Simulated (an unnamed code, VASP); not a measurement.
**GaO (Ga2O2 bilayer, AB): VASP beside the unnamed code**

Wanted: the spread between two codes on one cell, functional and k mesh. Of the first pair: The structure shown is the start of the unnamed-code relaxation below; VASP solves that cell, so the two are compared at the walk's first step.

Calculated with the unnamed code; plane waves, with VASP 6.6.1 beside it; LDA.

## (1) Starting point

The cell holds 8 atoms: 4 O and 4 Ga. Its edges and angles: a = 2.980 Å, b = 2.980 Å, c = 53.200 Å, α = 90.0°, β = 90.0°, γ = 120.0°. Vacuum lies along c.

## (2) the unnamed code: relaxation, LDA

The unnamed code runs on its default PAW (the set named soft_2) files.

The two programs are compared at the cell with which this relaxation starts, whose forces are those of its first step.

Contents of input.yaml:

```yaml
crystal:
  lattice:
    - [2.9796, 0.0, 0.0]
    - [-1.4898, 2.5804092931, 0.0]
    - [0.0, 0.0, 53.1996657207]
  atoms:
    - { symbol: O, position: [0.3333333333, 0.6666666667, 0.395679178] }
    - { symbol: Ga, position: [0.0, 0.0, 0.4112792089] }
    - { symbol: Ga, position: [0.0, 0.0, 0.4571441588] }
    - { symbol: O, position: [0.3333333333, 0.6666666667, 0.4727441896] }
    - { symbol: O, position: [0.6666666667, 0.3333333333, 0.5272558104] }
    - { symbol: Ga, position: [0.3333333333, 0.6666666667, 0.5428558412] }
    - { symbol: Ga, position: [0.3333333333, 0.6666666667, 0.5887207911] }
    - { symbol: O, position: [0.6666666667, 0.3333333333, 0.604320822] }
  periodic: [true, true, false]
kpoints:
  mp_grid: { grid: [12, 12, 1] }
hamiltonian:
  xc: lda
scf:
  occupations: { method: fermi_dirac, width: 0.05 }
  convergence: { dr2_threshold: 1.0e-09 }
relax:
  f_tol: 0.004
  max_steps: 90
  cell: {}
output:
  write_potential: true
  write_density: true
  volumetric_format: npy
```

Started as:

```sh
> dft run input.yaml --threads 4 --pin off --max-ram 6144MiB --backend cpu --events-out ev --progress --plain --runs-dir out
```

Numbers of over 12 decimals in the logs are rounded to 6 here.

The program printed:

```text
Warning: relax.cell: scf.convergence.dr2_threshold = 1e-9 eV is looser than the 1.79696176891e-10 eV advised for a relaxation that steers and ends on the stress (1e-10 eV for each atom of the cell: 8, times the square of relax.cell.stress_2d_tol = 0.05 N/m over 21.1 Å (the atoms' height at the walk's start and 5 Å past either face), 2.370e-2 GPa, over a crystal's default 0.05). What an SCF threshold leaves in a stress goes as its square root, and in the free energy as the threshold itself, and one threshold admits the most on a small cell: [figures from the program's tests cut] Set scf.convergence.dr2_threshold to 1.79696176891e-10 eV or tighter. [rest of the remark cut]
Engine: dft, x86_64-unknown-linux-gnu
Pseudopotentials: kind: paw
Pseudopotential: O, paw, valence charge 6, recommended cutoff 420 eV (normal), O.paw
Pseudopotential: Ga, paw, valence charge 13, recommended cutoff 420 eV (normal), Ga.paw
Functional definition: SPW92
  exchange = slater_x
  correlation = pw_c
Crystal: 8 atoms, lattice volume = 409.030 Å³
Basis set: ecut = 420 eV, 7785 PW (Γ)
Bands: 46, of which v1, the nominal top of the filled ones, is band 38 counted from 1 (37 counted from 0)
Symmetry: 6 space group operations
Space group: P3m1 (ITA 156), of the structure as read, at distance tolerance 7.4e-5 Å
k-points: 19 of 144 (time reversal used)
Non-local potential: O, projectors of the file, l = 0: 2, l = 1: 2, l = 2: 1
Non-local potential: Ga, projectors of the file, l = 0: 2, l = 1: 2, l = 2: 3, l = 3: 1
PAW form: soft (Blöchl's): semilocal exchange-correlation on the pseudo side does not see the compensation charge
PAW frozen core: O, regenerated for the run's functional, and the local potential with it (the file was generated under x = pbe(κ = 0.804, μ = 0.219515), c = pbe(β = 0.066725))
PAW frozen core: Ga, regenerated for the run's functional, and the local potential with it (the file was generated under x = pbe(κ = 0.804, μ = 0.219515), c = pbe(β = 0.066725))
PAW one-centre angular grid: O, 110 points (default); XC on 64 Gauss nodes
PAW one-centre angular grid: Ga, 590 points (default); XC on 64 Gauss nodes
Initial density: superposition of atomic densities (neutral atoms: chi_scale 0, normalization atom), corrected by the library's trained network
Initial wavefunctions: pseudopotential atomic-orbital guess
Functional: x = slater, c = lda
SCF iter   1: F=—  HF=-17050.528197 eV  |F-HF|=—  |Δ(HF+E_count)|=         —  Δρ=1.09e-2  dr2=5.34e-1  ethr=1.77e-3  ⟨swp⟩=11.3  Hψ=5302  notcnv=0  defer=12
preconditioner: auto → Resta (q_TF=auto, 2.061 Å⁻¹)  ε∞=2.0  [insulator: Δε(μ)=1.899 eV  Ē_g=16.385 eV  σ=0.050 eV  W_gap=1.00  n_scr=34 (ndim 8)  ℏωp=16.0 eV  f_vac=0.738  D(μ)=0.00/eV (n_scr^D=0)  ε∞_Penn≈2.0  vacuum switching on, ρ_ref=1.9e-2 e/Å³]
SCF iter   2: F=—  HF=-17050.469271 eV  |F-HF|=—  |Δ(HF+E_count)|=   5.89e-2  Δρ=7.65e-3  dr2=2.98e-1  ethr=7.02e-4  ⟨swp⟩=3.8  Hψ=2000  notcnv=0  defer=62
SCF iter   3: F=—  HF=-17050.415961 eV  |F-HF|=—  |Δ(HF+E_count)|=   5.33e-2  Δρ=1.70e-3  dr2=1.64e-2  ethr=3.91e-4  ⟨swp⟩=3.2  Hψ=1546  notcnv=0  defer=62
SCF iter   4: F=—  HF=-17050.413536 eV  |F-HF|=—  |Δ(HF+E_count)|=   2.43e-3  Δρ=9.82e-4  dr2=4.52e-3  ethr=2.16e-5  ⟨swp⟩=2.5  Hψ=1841  notcnv=0  defer=62
SCF iter   5: F=—  HF=-17050.413069 eV  |F-HF|=—  |Δ(HF+E_count)|=   4.67e-4  Δρ=3.76e-4  dr2=3.46e-4  ethr=5.95e-6  ⟨swp⟩=2.7  Hψ=1322  notcnv=0  defer=62
SCF iter   6: F=—  HF=-17050.413143 eV  |F-HF|=—  |Δ(HF+E_count)|=   7.49e-5  Δρ=8.78e-5  dr2=1.90e-5  ethr=4.55e-7  ⟨swp⟩=2.9  Hψ=1741  notcnv=0  defer=62
SCF iter   7: F=—  HF=-17050.413151 eV  |F-HF|=—  |Δ(HF+E_count)|=   7.88e-6  Δρ=5.77e-5  dr2=2.83e-5  ethr=2.50e-8  ⟨swp⟩=3.8  Hψ=2211  notcnv=0  defer=62
SCF iter   8: F=—  HF=-17050.413147 eV  |F-HF|=—  |Δ(HF+E_count)|=   4.63e-6  Δρ=2.46e-5  dr2=4.86e-6  ethr=2.50e-8  ⟨swp⟩=2.5  Hψ=1228  notcnv=0  defer=62
SCF iter   9: F=—  HF=-17050.413178 eV  |F-HF|=—  |Δ(HF+E_count)|=   3.14e-5  Δρ=6.73e-6  dr2=2.50e-7  ethr=6.39e-9  ⟨swp⟩=2.8  Hψ=1624  notcnv=0  defer=62
SCF iter  10: F=—  HF=-17050.413178 eV  |F-HF|=—  |Δ(HF+E_count)|=   3.60e-8  Δρ=2.80e-6  dr2=2.40e-8  ethr=3.29e-10  ⟨swp⟩=3.3  Hψ=1897  notcnv=0  defer=62
SCF iter  11: F=—  HF=-17050.413178 eV  |F-HF|=—  |Δ(HF+E_count)|=   2.11e-9  Δρ=1.31e-6  dr2=6.33e-9  ethr=3.16e-11  ⟨swp⟩=3.4  Hψ=2008  notcnv=0  defer=62
[...]
iter 1 solved again at ethr=1.91e-7 eV; its pass at ethr=3.10e-3 eV (dr2=1.45e-4 eV) is discarded
SCF iter   1: F=—  HF=-17050.682007 eV  |F-HF|=—  |Δ(HF+E_count)|=         —  Δρ=8.46e-5  dr2=6.92e-7  ethr=1.91e-7  ⟨swp⟩=5.9  Hψ=8953  notcnv=0
preconditioner: auto → Resta (q_TF=auto, 2.049 Å⁻¹)  ε∞=1.9  [insulator: Δε(μ)=1.510 eV  Ē_g=16.560 eV  σ=0.050 eV  W_gap=1.00  n_scr=34 (ndim 8)  ℏωp=15.7 eV  f_vac=0.754  D(μ)=0.00/eV (n_scr^D=0)  ε∞_Penn≈1.9  vacuum switching on, ρ_ref=2.0e-2 e/Å³]
SCF iter   2: F=—  HF=-17050.683473 eV  |F-HF|=—  |Δ(HF+E_count)|=   1.47e-3  Δρ=4.24e-5  dr2=1.99e-7  ethr=9.10e-10  ⟨swp⟩=3.9  Hψ=2379  notcnv=0
SCF iter   3: F=—  HF=-17050.684369 eV  |F-HF|=—  |Δ(HF+E_count)|=   8.96e-4  Δρ=9.36e-6  dr2=1.54e-7  ethr=2.62e-10  ⟨swp⟩=3.2  Hψ=1898  notcnv=0
SCF iter   4: F=—  HF=-17050.684470 eV  |F-HF|=—  |Δ(HF+E_count)|=   1.01e-4  Δρ=7.36e-7  dr2=1.21e-9  ethr=2.02e-10  ⟨swp⟩=3.8  Hψ=2136  notcnv=0  defer=1
SCF iter   5: F=-17050.684472 eV  HF=-17050.684472 eV  |F-HF|=1.97e-7  |Δ(HF+E_count)|=   2.59e-6  Δρ=2.63e-7  dr2=4.56e-10  ethr=1.32e-12  ⟨swp⟩=19.9  Hψ=8276  notcnv=0
SCF 10 converged in 5 iterations: F = -17050.684472 eV  dr2 = 4.56e-10
relax step  10: F+E_penalty+E_count = -17050.68447235 eV  Δ(F+E_penalty+E_count) = -8.559e-4 eV  max|allowed force component| = 3.486e-3 eV/Å  Δτ_max = 0.0000 Å  P = -0.026 N/m  Ω = 423.292 Å³  fix = [c, alpha, beta]  reactions: c -0.000 N/m  stress off target by 2.60e-2 N/m on what of the cell is left free  SCF on the basis re-selected at this cell (its energy is not comparable with the rows above)  (5 SCF iters)
basis re-selected at this cell: Δ(F+E_penalty+E_count) = -8.559e-4 eV, ΔP = +0.010 N/m vs the last step (what re-selecting the basis moved, of the pressure what is left beyond the Pulay correction that the steps carried, after the strain that the cell walked since its last selection, with what the two solves' SCF thresholds leave and, on support functions, any second-order correction that the steps lacked; it is no m [...]
WARN: The output density's exchange-correlation potential varies sharply where the density is thin. Do not read a vacuum level from v_tot or v_xc, or from such a field of the output density. On a cell that repeats whose density bears no net charge and no dipole along the vacuum's axis use v_es (v_loc + v_h of the components); under efield.dipole_correction with no amplitude use v_es + v_field, which holds any externa [...]
SCF converged after 5 iterations
Free energy (F): -17050.684472 eV
Harris-Foulkes:  -17050.684472 eV  (|F-HF|=1.97e-7)
Internal energy: -17050.684472 eV  (E = F + TS)
E sigma→0 (E₀):  -17050.684472 eV
Entropy (-TS):   -0.000000 eV (-0.000 meV/atom)
Fermi energy:    -6.258443 eV
--- Per-component energies (eV) ---
  E_band       = -1333.683161
  E_kinetic    = 1163.289723
  E_local      = -616959.164725  (includes V_loc(G=0)·N_el)
  E_nonlocal   = 1921.509581
  E_hartree    = 307486.327115
  E_xc         = -562.709716
  E_vxc        = -604.574644  (∫ρ·V_xc dr)
  E_paw        = -8254.528800  (= ΣΔE_a)
  E_vpaw       = -1827.418180  (= ΣTr[D̂ρ^β])
  E_aug_tail   = 0.009508  (compensation charges beyond the density's cutoff)
  E_ewald      = 298147.281237
  E_core_change = 7.301606  (= ΣΔE_core)
  E_smearing   = -0.000000  (= −TS)
  E_closure    = 0.000000  (closes the sum)
  Σ components = -17050.684472   (vs F -17050.684472, Δ=0.00e0)
--- Forces (eV/Å), atoms counted from 1 ---
  atom   1  O      0.00000000    -0.00000000    -0.00227836
  atom   2  Ga     0.00000000    -0.00000000    -0.00265027
  atom   3  Ga     0.00000000    -0.00000000     0.00289515
  atom   4  O      0.00000000    -0.00000000     0.00266983
  atom   5  O      0.00000000    -0.00000000    -0.00203922
  atom   6  Ga     0.00000000    -0.00000000    -0.00348800
  atom   7  Ga     0.00000000    -0.00000000     0.00260552
  atom   8  O      0.00000000    -0.00000000     0.00227235
  max |Σ_I F_I| component: 1.30e-5 eV/Å
--- 2D stress c σ (N/m, compression-positive) ---
       -0.026035      -0.000000       0.000000
       -0.000000      -0.026035      -0.000000
        0.000000      -0.000000      -0.000000
  P = ½ c Tr σ = -0.0260 N/m
--- Band table (eV; the first three rows and the last of 19) ---
  k-point 0: bands = [... 34 lower, -9.1670, -9.1670, -8.2451, -7.4443, -5.5890, -4.9277, -2.4943, -2.2291, ... 4 higher]
  k-point 1: bands = [... 34 lower, -9.3109, -9.2476, -7.9987, -7.3421, -5.1561, -4.5891, -2.2235, -1.9332, ... 4 higher]
  k-point 2: bands = [... 34 lower, -9.5319, -9.4615, -7.6827, -7.2162, -4.2404, -3.8194, -1.6458, -1.2847, ... 4 higher]
  k-point 18: bands = [... 34 lower, -9.5582, -9.3674, -7.3026, -7.0989, -3.5115, -3.3370, -1.4529, -1.2554, ... 4 higher]
  the weakly bound empty levels are not read free of the cell's end (no_gap_told)
--- Relaxed structure (8 steps of the walk, 7 accepted, 2 SCFs on fresh bases) ---
  F+E_penalty+E_count = -17050.68447235 eV   max|allowed force component| = 3.486e-3 eV/Å   (the final SCF, on the basis selected at the relaxed cell)
  cell:  # Å, volume = 423.2921 Å³
    - [3.031100, 0, 0]
    - [-1.515550, 2.625010, 0]
    - [0, 0, 53.1996657207]
  atoms:
    - { symbol: O, position: [0.333333, 0.666667, 0.404313] }
    - { symbol: Ga, position: [-1.8503717076008884e-17, -3.238150488543893e-17, 0.417790] }
    - { symbol: Ga, position: [-1.850371707600888e-17, -3.2381504885438916e-17, 0.463741] }
    - { symbol: O, position: [0.333333, 0.666667, 0.477192] }
    - { symbol: O, position: [0.666667, 0.333333, 0.522854] }
    - { symbol: Ga, position: [0.333333, 0.666667, 0.536241] }
    - { symbol: Ga, position: [0.333333, 0.666667, 0.582195] }
    - { symbol: O, position: [0.666667, 0.333333, 0.595674] }
```

Run time: 70 s. Hardware: 4 threads of Intel Xeon Platinum 8488C (Sapphire Rapids), shared host; peak memory 0.99 GiB.

Reading the cycles: dr2 is the Hartree energy of the density residual (eV), the measure of convergence; HF is the Harris–Foulkes estimate of the energy, which meets the free energy F at convergence.

(Continued in part 2 of 2.)

[Lines on the potential files, build, host, timing and source positions are cut from VASP's logs without a mark.]

[Logs are printed without paths, hosts, clocks, repeated set-up lines and the standing remarks that a program may print on its own settings, such as how far it seeks lower states.]

[Hosts, paths, dates, database ids (printed as entryN), source tags and the programs' standing remarks are cut or masked in the printed files.]

[VASP runs that did not converge can be left out without a line of their own.]
